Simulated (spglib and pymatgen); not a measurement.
## LuGaO3: a form to analyse

```cif
data_Ga6Lu6O18
_chemical_formula_sum 'Lu6 Ga6 O18'
_space_group_name_H-M_alt 'P63cm'
_space_group_IT_number 185
_space_group_name_Hall 'P 6c -2'
_cell_length_a 5.90264
_cell_length_b 5.90264
_cell_length_c 11.57414
_cell_angle_alpha 90.000
_cell_angle_beta 90.000
_cell_angle_gamma 120.000
loop_
_atom_site_label
_atom_site_type_symbol
_atom_site_symmetry_multiplicity
_atom_site_Wyckoff_symbol
_atom_site_fract_x
_atom_site_fract_y
_atom_site_fract_z
_atom_site_occupancy
Lu1 Lu 4 b 0.33333 0.66667 0.23196 1
Lu2 Lu 2 a 0.00000 0.00000 0.27299 1
Ga1 Ga 6 c 0.33394 0.33394 0.49884 1
O1 O 6 c 0.30521 0.30521 0.66331 1
O2 O 6 c 0.36140 0.36140 0.33571 1
O3 O 4 b 0.33333 0.66667 0.01916 1
O4 O 2 a 0.00000 0.00000 0.47445 1
```

Q: Compute the powder pattern for neutron radiation (λ = 1.5401 Å).

A: Simulated powder pattern, neutron, λ = 1.5401 Å (kinematic, ideal powder, no thermal factors, coherent scattering alone; the 30 strongest lines at most, above 1 %, up to 2θ = 90°):

```tsv
2θ (°)	I/Imax (%)	hkl
30.25	4.1	(1 1 -2 0)
30.87	14	(0004)
31.24	70	(1 1 -2 1)
34.06	3.0	(1 1 -2 2)
38.36	4.4	(1 1 -2 3)
38.46	7.1	(2 0 -2 2)
43.76	35	(1 1 -2 4)
47.06	14	(0006)
47.67	3.3	(2 1 -3 1)
49.69	3.8	(2 1 -3 2)
50.02	26	(1 1 -2 5)
50.51	9.3	(1 0 -1 6)
53.73	100	(3 0 -3 0)
56.97	22	(1 1 -2 6)
60.02	6.3	(2 0 -2 6)
63.26	26	(3 0 -3 4)
63.48	19	(2 2 -4 1)
64.53	24	(1 1 -2 7)
68.68	11	(2 1 -3 6)
71.72	15	(2 2 -4 4)
72.71	3.6	(1 1 -2 8)
74.17	36	(3 0 -3 6)
76.46	13	(2 2 -4 5)
82.14	12	(2 2 -4 6)
84.13	7.2	(3 2 -5 2)
84.76	9.7	(3 1 -4 6)
86.03	9.5	(1 0 -1 10)
87.82	24	(4 1 -5 1)
88.57	11	(3 0 -3 8)
88.76	15	(2 2 -4 7)
```

Structure: Materials Project mp-768505, relaxed with DFT. (spglib and pymatgen; tolerance 0.01 Å.)
